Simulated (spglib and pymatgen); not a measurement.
# VN: one structure

A powder of VN is hexagonal.

Simulated powder pattern, Cu Kα, λ = 1.54184 Å (kinematic, ideal powder, no thermal factors, no anomalous dispersion; the 18 strongest lines at most, above 1 %, up to 2θ = 90°):

| 2θ (°) | I/Imax (%) |
|---|---|
| 33.94 | 25 |
| 38.00 | 83 |
| 51.86 | 100 |
| 68.66 | 22 |
| 71.43 | 6.5 |
| 78.84 | 12 |
| 81.27 | 7.5 |
| 83.89 | 14 |

Q: What lattice and cell parameters give these lines?

A: Centring P, a = b = 2.7339 Å, c = 2.6414 Å, α = β = 90.00°, γ = 120.00°. Lines: 33.94° (0001), 38.00° (1 0 -1 0), 51.86° (1 0 -1 1), 68.66° (1 1 -2 0), 71.43° (0002), 78.84° (1 1 -2 1), 81.27° (2 0 -2 0), 83.89° (1 0 -1 2). The structure behind the pattern has space group P-6m2 (No. 187); the lines alone need not fix it.

Coordinates from mp-1018027 of the Materials Project (computed, not measured). Analysis: spglib and pymatgen, 0.01 Å.
